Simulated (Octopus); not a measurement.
Octopus ground-state run: input file and output.

```
CalculationMode = gs
UnitsOutput = eV_Angstrom
PseudopotentialSet = hgh_lda
XCFunctional = gga_x_pbe + gga_c_pbe
Radius = 4.5*angstrom
Spacing = 0.22*angstrom
ExtraStates = 3
MaximumIter = 120
%Coordinates
 "Se" | 0.0000*angstrom | 1.9889*angstrom | -2.9650*angstrom
 "Pb" | 0.0000*angstrom | 1.9574*angstrom | 0.0000*angstrom
 "Se" | 0.0000*angstrom | 1.9889*angstrom | 2.9650*angstrom
 "Pb" | 1.8137*angstrom | 0.0000*angstrom | -2.8654*angstrom
 "Se" | 2.0187*angstrom | 0.0000*angstrom | 0.0000*angstrom
 "Pb" | 1.8137*angstrom | 0.0000*angstrom | 2.8654*angstrom
 "Pb" | -1.8137*angstrom | 0.0000*angstrom | -2.8654*angstrom
 "Se" | -2.0186*angstrom | 0.0000*angstrom | 0.0000*angstrom
 "Pb" | -1.8137*angstrom | 0.0000*angstrom | 2.8654*angstrom
 "Se" | 0.0000*angstrom | -1.9889*angstrom | -2.9650*angstrom
 "Pb" | 0.0000*angstrom | -1.9574*angstrom | 0.0000*angstrom
 "Se" | 0.0000*angstrom | -1.9889*angstrom | 2.9650*angstrom
%
```

Standard output (machine lines, clocks, some sections and iterations left out):

```
Running octopus

Version                : 16.4
Configuration options  :  openmp mpi libxc_fxc libxc_kxc
Optional libraries     : libvdwxc metis scalapack

************************** Calculation Mode **************************
Input: [CalculationMode = gs]
**********************************************************************

Input: [SpinComponents = unpolarized]

******************************* Space ********************************
Octopus will run in 3 dimension(s).
Octopus will treat the system as periodic in 0 dimension(s).
**********************************************************************

Input: [AllElectronType = no]
Input: [PseudopotentialSet = hgh_lda]
Reading Coordinates from Coordinates block

****************************** Species *******************************
  Species 'Se'
    type             : pseudopotential
    file             : 'Se.hgh'
    file format      : HGH
    valence charge   : 6.0
    atomic number    :  34
    form on file     : kleinman-bylander
    lmax             : 2
    llocal           : -1
    projectors per l : 3
    total projectors : 9
    application form : kleinman-bylander
    orbitals         :  4
    bound orbitals   :  4

  Species 'Pb'
    type             : pseudopotential
    file             : 'Pb.hgh'
    file format      : HGH
    valence charge   : 4.0
    atomic number    :  82
    form on file     : kleinman-bylander
    lmax             : 2
    llocal           : -1
    projectors per l : 3
    total projectors : 9
    application form : kleinman-bylander
    orbitals         :  4
    bound orbitals   :  4

**********************************************************************

Input: [CurvMethod = curv_affine]
Input: [DerivativesStencil = stencil_star]
Input: [SmearingFunction = semiconducting]
Input: [SymmetrizeDensity = no]

******************************* States *******************************
Total electronic charge  =       60.000
Number of states         =       33
States block-size        =        4
**********************************************************************

******************************** Grid ********************************
Simulation Box:
  Type = minimum
  Radius  [A] =   4.500
Main mesh:
  Spacing [A] = ( 0.220, 0.220, 0.220)    volume/point [A^3] =      0.01065
  # inner mesh =     137091
  # total mesh =     188331
  Grid Cutoff [eV] =   776.921749    Grid Cutoff [Ry] =    57.102700
**********************************************************************

Input: [StatesPack = yes]
Input: [StatesOrthogonalization = cholesky_serial]

**************************** Theory Level ****************************
Input: [TheoryLevel = kohn_sham]

Exchange-correlation:
  Exchange
    Perdew, Burke & Ernzerhof (GGA)
    [1] J. P. Perdew, K. Burke, and M. Ernzerhof.,  Phys. Rev. Lett. 77, 3865 (1996)
    [2] J. P. Perdew, K. Burke, and M. Ernzerhof.,  Phys. Rev. Lett. 78, 1396 (1997)
  Correlation
    Perdew, Burke & Ernzerhof (GGA)
    [1] J. P. Perdew, K. Burke, and M. Ernzerhof.,  Phys. Rev. Lett. 77, 3865 (1996)
    [2] J. P. Perdew, K. Burke, and M. Ernzerhof.,  Phys. Rev. Lett. 78, 1396 (1997)

**********************************************************************

****************************** Hartree *******************************
Input: [DressedOrbitals = no]
The chosen Poisson solver is 'interpolating scaling functions'
**********************************************************************

Input: [FilterPotentials = filter_TS]
Info: Pseudopotential for Se
  Radii for localized parts:
    local part     =  0.0 A
    non-local part =  1.7 A
    orbitals       =  4.8 A

Info: Pseudopotential for Pb
  Radii for localized parts:
    local part     =  1.2 A
    non-local part =  2.7 A
    orbitals       =  6.2 A

Input: [RelativisticCorrection = non_relativistic]
Input: [DFTULevel = dft_u_none]
Input: [MagneticConstrain = 0]

Info: Generating external potential
Input: [InteractionTiming = timing_exact]
Info: Could not find 'restart/gs' directory for restart.
Info: No restart information will be read.

**************************** Eigensolver *****************************
Input: [Eigensolver = cg]
Input: [Preconditioner = pre_filter]
Input: [PreconditionerFilterFactor = 0.5000]
Input: [SubspaceDiagonalization = standard]
**********************************************************************

Input: [MixField = potential] (what to mix during SCF cycles)
Input: [MixingScheme = broyden]
Info: Mixing uses    4 steps and restarts after   20 steps.
Input: [LCAOStart = lcao_states]
Input: [LCAOScaleFactor = 1.000]
Input: [LCAOMaximumOrbitalRadius = 10.58 A]
Info: Double-precision storage for    15 extra orbitals will be allocated.
Info: Unnormalized total charge =     59.984779
Info: Renormalized total charge =     60.000000
Info: Setting up Hamiltonian.
Info: Performing initial LCAO calculation with     48 orbitals.
Info: Getting Hamiltonian matrix elements.

Eigenvalues [eV]
 #st  Spin   Eigenvalue      Occupation
   1   --   -19.810937       2.000000
   2   --   -19.397416       2.000000
   3   --   -19.031219       2.000000
   4   --   -18.952505       2.000000
   5   --   -18.859242       2.000000
   6   --   -18.824254       2.000000
   7   --   -13.779420       2.000000
   8   --   -13.524541       2.000000
   9   --   -13.426333       2.000000
  10   --   -13.408970       2.000000
  11   --   -13.241190       2.000000
  12   --   -12.771991       2.000000
  13   --    -9.629266       2.000000
  14   --    -9.289583       2.000000
  15   --    -8.805929       2.000000
  16   --    -8.671702       2.000000
  17   --    -8.576283       2.000000
  18   --    -8.526875       2.000000
  19   --    -8.317959       2.000000
  20   --    -8.225150       2.000000
  21   --    -8.196148       2.000000
  22   --    -8.108583       2.000000
  23   --    -7.977203       2.000000
  24   --    -7.681338       2.000000
  25   --    -7.547710       2.000000
  26   --    -7.127876       2.000000
  27   --    -7.088892       2.000000
  28   --    -6.812538       2.000000
  29   --    -6.654525       2.000000
  30   --    -6.562862       2.000000
  31   --    -3.347261       0.000000
  32   --    -3.005449       0.000000
  33   --    -2.884508       0.000000
Info: Ground-state restart information will be written to 'restart/gs'.
Info: SCF using real wavefunctions.
Info: Starting SCF iteration.

*********************** SCF CYCLE ITER #    1 ************************
 etot  = -2.31653815E+03 abs_ev   =  6.63E+00 rel_ev   =  9.70E-03
 ediff =        8.51E+01 abs_dens =  8.97E+00 rel_dens =  1.50E-01
Matrix vector products: 200
Converged eigenvectors: 0

#  State  Eigenvalue [eV]  Occupation    Error
      1      -19.871389    2.000000   ( 1.7E-02)
      2      -19.454547    2.000000   ( 1.8E-02)
      3      -19.063280    2.000000   ( 1.1E-02)
      4      -18.985650    2.000000   ( 1.2E-02)
      5      -18.890400    2.000000   ( 1.1E-02)
      6      -18.857178    2.000000   ( 1.1E-02)
      7      -13.869391    2.000000   ( 2.3E-02)
      8      -13.603584    2.000000   ( 2.1E-02)

  [output of 13 eigenvalues skipped: maximum error = 3.4E-02]

     22       -8.205351    2.000000   ( 2.1E-02)
     23       -8.079995    2.000000   ( 2.2E-02)
     24       -7.839759    2.000000   ( 2.7E-02)
     25       -7.609891    2.000000   ( 1.6E-02)
     26       -7.351205    2.000000   ( 3.4E-02)
     27       -7.207528    2.000000   ( 2.7E-02)
     28       -6.899408    2.000000   ( 2.0E-02)
     29       -6.756659    2.000000   ( 2.4E-02)
     30       -6.659790    2.000000   ( 1.9E-02)
     31       -3.858524    0.000000   ( 5.4E-02)
     32       -3.401730    0.000000   ( 5.2E-02)
     33       -3.262143    0.000000   ( 5.5E-02)

**********************************************************************

*********************** SCF CYCLE ITER #    2 ************************
 etot  = -2.24290261E+03 abs_ev   =  4.81E+01 rel_ev   =  7.57E-02
 ediff =        2.71E+00 abs_dens =  3.76E+00 rel_dens =  6.27E-02
Matrix vector products: 429
Converged eigenvectors: 0

#  State  Eigenvalue [eV]  Occupation    Error
      1      -18.918577    2.000000   ( 9.7E-03)
      2      -18.204571    2.000000   ( 8.3E-03)
      3      -18.105415    2.000000   ( 6.4E-03)
      4      -17.771556    2.000000   ( 9.3E-03)
      5      -17.476471    2.000000   ( 1.0E-02)
      6      -17.407895    2.000000   ( 8.0E-03)
      7      -13.682330    2.000000   ( 7.7E-03)
      8      -13.385655    2.000000   ( 5.7E-03)

  [output of 13 eigenvalues skipped: maximum error = 1.3E-02]

     22       -7.406116    2.000000   ( 1.1E-02)
     23       -7.033919    2.000000   ( 1.2E-02)
     24       -6.942536    2.000000   ( 1.0E-02)
     25       -6.585609    2.000000   ( 1.0E-02)
     26       -6.521420    2.000000   ( 8.7E-03)
     27       -6.477648    2.000000   ( 9.2E-03)
     28       -5.999667    2.000000   ( 1.1E-02)
     29       -5.959256    2.000000   ( 1.1E-02)
     30       -5.698727    2.000000   ( 8.7E-03)
     31       -3.701244    0.000000   ( 9.8E-03)
     32       -3.190743    0.000000   ( 1.0E-02)
     33       -3.020699    0.000000   ( 9.6E-03)

**********************************************************************

*********************** SCF CYCLE ITER #    3 ************************
 etot  = -2.16832560E+03 abs_ev   =  3.17E+01 rel_ev   =  5.24E-02
 ediff =        2.74E+00 abs_dens =  1.28E+00 rel_dens =  2.13E-02
Matrix vector products: 392
Converged eigenvectors: 0

#  State  Eigenvalue [eV]  Occupation    Error
      1      -18.255325    2.000000   ( 2.5E-03)
      2      -17.585525    2.000000   ( 2.5E-03)
      3      -17.396204    2.000000   ( 2.3E-03)
      4      -17.108797    2.000000   ( 2.3E-03)
      5      -16.859841    2.000000   ( 2.1E-03)
      6      -16.784634    2.000000   ( 3.2E-03)
      7      -13.250280    2.000000   ( 2.5E-03)
      8      -12.954936    2.000000   ( 3.0E-03)

  [output of 13 eigenvalues skipped: maximum error = 3.6E-03]

     22       -6.896190    2.000000   ( 3.1E-03)
     23       -6.523837    2.000000   ( 3.2E-03)
     24       -6.435444    2.000000   ( 3.8E-03)
     25       -6.100736    2.000000   ( 2.8E-03)
     26       -5.961369    2.000000   ( 2.6E-03)
     27       -5.958107    2.000000   ( 3.2E-03)
     28       -5.548329    2.000000   ( 3.5E-03)
     29       -5.458353    2.000000   ( 3.2E-03)
     30       -5.192185    2.000000   ( 3.7E-03)
     31       -3.328073    0.000000   ( 2.7E-03)
     32       -2.857391    0.000000   ( 3.3E-03)
     33       -2.611331    0.000000   ( 3.4E-03)

**********************************************************************

[...]

*********************** SCF CYCLE ITER #   14 ************************
 etot  = -2.15606542E+03 abs_ev   =  4.02E-04 rel_ev   =  6.80E-07
 ediff =        1.77E-05 abs_dens =  4.47E-05 rel_dens =  7.44E-07
Matrix vector products: 469
Converged eigenvectors: 0

#  State  Eigenvalue [eV]  Occupation    Error
      1      -18.076429    2.000000   ( 1.9E-07)
      2      -17.371735    2.000000   ( 5.8E-07)
      3      -17.242396    2.000000   ( 3.3E-07)
      4      -16.923029    2.000000   ( 9.5E-07)
      5      -16.657240    2.000000   ( 3.0E-07)
      6      -16.583160    2.000000   ( 5.7E-07)
      7      -12.970907    2.000000   ( 1.5E-07)
      8      -12.739818    2.000000   ( 3.5E-07)

  [output of 13 eigenvalues skipped: maximum error = 1.6E-06]

     22       -6.695887    2.000000   ( 1.6E-07)
     23       -6.312139    2.000000   ( 1.4E-06)
     24       -6.231989    2.000000   ( 2.0E-07)
     25       -5.883153    2.000000   ( 3.5E-07)
     26       -5.784763    2.000000   ( 1.7E-07)
     27       -5.735346    2.000000   ( 1.2E-06)
     28       -5.296995    2.000000   ( 1.8E-07)
     29       -5.236814    2.000000   ( 1.7E-07)
     30       -4.985483    2.000000   ( 4.5E-07)
     31       -3.088701    0.000000   ( 2.2E-07)
     32       -2.638903    0.000000   ( 3.8E-07)
     33       -2.379766    0.000000   ( 2.0E-06)

**********************************************************************

*********************** SCF CYCLE ITER #   15 ************************
 etot  = -2.15606531E+03 abs_ev   =  9.35E-05 rel_ev   =  1.58E-07
 ediff =        4.34E-06 abs_dens =  2.81E-05 rel_dens =  4.68E-07
Matrix vector products: 498
Converged eigenvectors: 0

#  State  Eigenvalue [eV]  Occupation    Error
      1      -18.076425    2.000000   ( 3.1E-07)
      2      -17.371739    2.000000   ( 4.9E-07)
      3      -17.242388    2.000000   ( 2.1E-07)
      4      -16.923029    2.000000   ( 8.0E-07)
      5      -16.657244    2.000000   ( 2.3E-07)
      6      -16.583165    2.000000   ( 4.0E-07)
      7      -12.970904    2.000000   ( 1.1E-07)
      8      -12.739811    2.000000   ( 2.6E-07)

  [output of 13 eigenvalues skipped: maximum error = 1.0E-06]

     22       -6.695884    2.000000   ( 2.0E-07)
     23       -6.312137    2.000000   ( 6.4E-07)
     24       -6.231989    2.000000   ( 1.4E-07)
     25       -5.883153    2.000000   ( 2.9E-07)
     26       -5.784761    2.000000   ( 1.5E-07)
     27       -5.735345    2.000000   ( 7.7E-07)
     28       -5.296999    2.000000   ( 1.3E-07)
     29       -5.236816    2.000000   ( 1.4E-07)
     30       -4.985484    2.000000   ( 2.5E-07)
     31       -3.088697    0.000000   ( 1.6E-07)
     32       -2.638900    0.000000   ( 2.1E-07)
     33       -2.379764    0.000000   ( 2.2E-06)

**********************************************************************

Info: SCF converged in   15 iterations

Info: Number of matrix-vector products:       6667

Octopus emitted 3 warnings.

** Warning:
**   The XCFunctional that you selected does not match the one used to generate the pseudopotentials.

** Warning:
**   Unable to read wavefunctions. Starting from scratch!

** Warning:
**   Some of the states are not fully converged!
```

Totals on a real-space grid carry a discretisation error, and compare only at equal spacing and potentials.
